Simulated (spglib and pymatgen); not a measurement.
## Re$_{2}$SbO$_{6}$ in C2/c

```cif
data_O24Re8Sb4
_chemical_formula_sum 'Re8 Sb4 O24'
_space_group_name_H-M_alt 'C2/c'
_space_group_IT_number 15
_space_group_name_Hall '-C 2yc'
_cell_length_a 16.08833
_cell_length_b 4.95889
_cell_length_c 5.50483
_cell_angle_alpha 90.000
_cell_angle_beta 91.699
_cell_angle_gamma 90.000
loop_
_atom_site_label
_atom_site_type_symbol
_atom_site_symmetry_multiplicity
_atom_site_Wyckoff_symbol
_atom_site_fract_x
_atom_site_fract_y
_atom_site_fract_z
_atom_site_occupancy
Re1 Re 8 f 0.18127 0.23298 0.39064 1
Sb1 Sb 4 e 0.00000 0.69553 0.25000 1
O1 O 8 f 0.06882 0.41214 0.42669 1
O2 O 8 f 0.13998 0.02898 0.11381 1
O3 O 8 f 0.28478 0.02341 0.32754 1
```

### Question
Describe the stacking of atomic layers parallel to (001) and the surface mesh of an ideal cut.

### Answer
Surface mesh 4.959 Å × 8.418 Å, angle 107.1°, area 39.89 Å². The stacking repeats (up to a lateral shift) every 5.502 Å. Layers (atoms within 0.1 Å grouped), per mesh:

```
layer  height (Å)  atoms  gap to next (Å)
-----  ----------  -----  ---------------
1            0.00      O             0.21
2            0.21   Re O             0.33
3            0.55      O             0.43
4            0.97     Sb             0.43
5            1.40      O             0.33
6            1.73   O Re             0.21
7            1.94      O             0.81
8            2.75      O             0.21
9            2.96   Re O             0.33
10           3.30      O             0.43
11           3.72     Sb             0.43
12           4.15      O             0.33
13           4.49   O Re             0.21
14           4.70      O             0.81
```

Coordinates from mp-15910 of the Materials Project (computed, not measured). By spglib and pymatgen, symprec 0.01 Å.
